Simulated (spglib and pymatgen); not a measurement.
**Rb(Ti₃Se₄)₂: a form to analyse**

```
CELL_PARAMETERS angstrom
      3.65883     0.00000     0.00000
     -0.00234     9.92092     0.00000
     -0.00211    -4.90634     8.63595
ATOMIC_POSITIONS crystal
  Rb 0.50000 0.00000 0.00000
  Ti 0.25153 0.12890 0.63771
  Ti 0.74847 0.87110 0.36229
  Ti 0.25164 0.51075 0.87056
  Ti 0.74836 0.48925 0.12944
  Ti 0.25106 0.36196 0.49119
  Ti 0.74894 0.63804 0.50881
  Se 0.24954 0.66704 0.33395
  Se 0.75046 0.33296 0.66605
  Se 0.24626 0.30331 0.95172
  Se 0.75374 0.69669 0.04828
  Se 0.24737 0.64936 0.69638
  Se 0.75263 0.35064 0.30362
  Se 0.24646 0.04755 0.35108
  Se 0.75354 0.95245 0.64892
```

Problem. Convert this structure to an XYZ file.

Solution. 
```xyz
15
Lattice="3.6588 0.0000 0.0000 -0.0023 9.9209 0.0000 -0.0021 -4.9063 8.6359" Properties=species:S:1:pos:R:3 pbc="T T T"
Rb     1.8294     0.0000     0.0000
Ti     0.9187    -1.8500     5.5072
Ti     2.7357     6.8646     3.1287
Ti     0.9177     0.7958     7.5181
Ti     2.7367     4.2187     1.1178
Ti     0.9167     1.1810     4.2419
Ti     2.7377     3.8335     4.3941
Se     0.9108     4.9792     2.8840
Se     2.7436     0.0354     5.7520
Se     0.8983    -1.6603     8.2190
Se     2.7561     6.6749     0.4169
Se     0.9021     3.0256     6.0139
Se     2.7523     1.9890     2.6220
Se     0.9009    -1.2508     3.0319
Se     2.7535     6.2654     5.6040
```

The structure is the DFT-relaxed one (GGA, GGA+U or r2SCAN) of Materials Project entry mp-1219673. Analysis: spglib and pymatgen, 0.01 Å.
